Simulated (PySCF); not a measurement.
Input file for PySCF: R-B3LYP/LANL2DZ on CH6BFSi (SMILES CB(F)[SiH3]), a point of a torsion scan.

```python
from pyscf import gto, scf, dft, mp
from pyscf.data.elements import chemcore

mol = gto.M(
    atom='''
    C     1.56336355    0.20034674   -0.15044007
    B     0.24442838   -0.28465209    0.57318112
    F     0.42294490   -0.95498483    1.70549808
    Si   -1.59556567   -0.00232523   -0.10470990
    H     1.96427819   -0.62639049   -0.74036566
    H     2.34673773    0.47434632    0.55497020
    H     1.40903940    1.02907432   -0.83656661
    H    -1.92767035    1.42562220   -0.22035981
    H    -2.64897041   -0.60158032    0.72234964
    H    -1.77458347   -0.55458240   -1.45600811
    ''',
    basis='lanl2dz',
    ecp={'Si': 'lanl2dz'},
    charge=0, spin=0, verbose=3, max_memory=1800)
mf = dft.RKS(mol, xc='b3lyp')
mf.conv_tol = 1e-8
mf.max_cycle = 100
mf.kernel()
if not mf.converged:
    mf = mf.newton().run(mf.mo_coeff, mf.mo_occ)
```

### Question
What total energy does the run end on?

### Answer
-170.3305 hartree.
